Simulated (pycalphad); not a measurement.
Computed with pycalphad from the COST 507 light-alloy database (1999), at 1 atm. The data set is of 1999 and partly superseded. Not assessed as a whole: an extrapolation from subsystems, which can miss ternary compounds. Phase fractions are per mole of atoms. Diffusion is slow at the low end, where real alloys seldom reach equilibrium.

Question: Give the equilibrium state of Al-0.6377Cu-4.991Zn (wt.%) at 167 °C.

Answer: fcc, fraction 0.992, with 0.06 Cu, 5.0 Zn wt.%; ALCU_THETA, fraction 0.008, with 54.0 Cu, no Zn wt.%.

Question: Give the equilibrium state of Al-0.6377Cu-4.991Zn (wt.%) at 627 °C.

Answer: 
```
T = 900.00 K, P = 101325 Pa, N = 1 mol of atoms
G = -36845 J/mol, H = 17401 J/mol, S = 60.27 J/(mol K)  (SER reference)
chemical potentials (J/mol): Al -36032, Cu -98895, Zn -65969
phase             fraction      x(Al)      x(Cu)      x(Zn)
FCC_A1              0.9856     0.9766     0.0025     0.0209
LIQUID              0.0144     0.9273     0.0245     0.0482
```

Database names, with the compositions (at.%) that they take in these runs: ALCU_THETA: Al 67 Cu 33. FCC_A1 is fcc. An entry "none" or "no" means that the model of the phase leaves that element out.
